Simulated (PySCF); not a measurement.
Gas-phase reaction: GaF3 + 3 BrF ⇌ GaBr3 + 3 F2

Energies from PySCF (xtb for GFN2), thermal terms from the rigid-rotor harmonic-oscillator model, ideal gas at 1 bar. † marks an energy on the PBE0/def2-TZVP geometry and frequencies; other levels use their own. MP2 and CCSD(T) freeze the core. All species are closed-shell singlets. Br, Ga: all electrons, no relativistic terms. MP2 isn't extrapolated to the basis-set limit; its ΔH°(298 K) is 716.2 kJ in def2-SVP and 778.1 kJ in def2-TZVPP. CCSD(T) isn't extrapolated to the basis-set limit; its ΔH°(298 K) is 671.4 kJ in def2-SVP and 729.2 kJ in def2-TZVPP. The harmonic model lacks anharmonicity and excited electronic states, which grow with temperature; levels with a mode under 35 cm⁻¹ are left out. Soft modes under 120 cm⁻¹ make the harmonic entropy rough for GaBr3.

ΔH° and ΔS° at 298 K: CCSD(T)/def2-TZVPP† 729 kJ, -12 J/K; GFN2-xTB 653 kJ, -23 J/K; MP2/def2-TZVPP† 778 kJ, -12 J/K; PBE/def2-TZVP† 707 kJ, -12 J/K; ωB97X-V/def2-TZVP† 745 kJ, -12 J/K.

Question: With the heat capacities included, give log10 K (1 bar) at 500, 600, 800, 1800, 2500 K from CCSD(T)/def2-TZVPP†, GFN2-xTB, MP2/def2-TZVPP†, PBE/def2-TZVP†, ωB97X-V/def2-TZVP†.

Answer: 
| T (K) | CCSD(T)/def2-TZVPP† | GFN2-xTB | MP2/def2-TZVPP† | PBE/def2-TZVP† | ωB97X-V/def2-TZVP† |
|---|---|---|---|---|---|
| 500 | -76.8 | -69.4 | -81.9 | -74.5 | -78.5 |
| 600 | -64.1 | -58.1 | -68.4 | -62.2 | -65.5 |
| 800 | -48.2 | -43.9 | -51.4 | -46.8 | -49.3 |
| 1800 | -21.8 | -20.2 | -23.2 | -21.1 | -22.2 |
| 2500 | -15.9 | -14.9 | -16.9 | -15.4 | -16.2 |
